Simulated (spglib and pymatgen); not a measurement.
Space group Amm2 (No. 38); a = 4.7779 Å, b = 4.4571 Å, c = 12.0342 Å, α = 90.00°, β = 90.00°, γ = 90.00°

```csv
atom,site,symmetry,x,y,z
Ba,2b,mm2,0.5000,0.5000,0.3618
Ba,2a,mm2,0.0000,0.0000,0.1371
Pt,2b,mm2,0.5000,0.5000,0.0750
Au,2a,mm2,0.0000,0.0000,0.4261
```

Q: How many optical modes are there at Γ, of which symmetry, and which show in IR and Raman spectra?

A: Point group mm2, 4 atoms in the primitive cell, 12 modes. Γ = 4A1 + 4B1 + 4B2. Acoustic: A1 + B1 + B2. IR active: 3A1 + 3B1 + 3B2. Raman active: 3A1 + 3B1 + 3B2. Silent: none. (Labels as in phonopy's character tables, standard setting.)

The structure is the DFT-relaxed one (GGA, GGA+U or r2SCAN) of Materials Project entry mp-1228329. Worked out with spglib and pymatgen to 0.01 Å.
